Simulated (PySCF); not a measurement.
Vertical excitations of a molecule CH4O2Si from PySCF 2.14.0 with TDA-PBE/def2-SVPD, as energy in eV (oscillator strength): 4.87 (0.005), 6.22 (0.060), 6.40 (0.080), 6.74 (0.014), 6.86 (0.003), 7.17 (0.058), 7.25 (0.094), 7.26 (0.002), 7.64 (0.003), 7.81 (0.002). Lowest triplet (TDA): 4.20 eV. Geometry optimised at ωB97X-D3(BJ)/def2-SVP. The values are those of a single conformer.

Task: Which structure fits?
(A) O=C[SiH2]O
(B) O=CO[SiH3]
(C) CO[Si]O
(D) O=C(O)[SiH3]

Result: D, O=C(O)[SiH3]
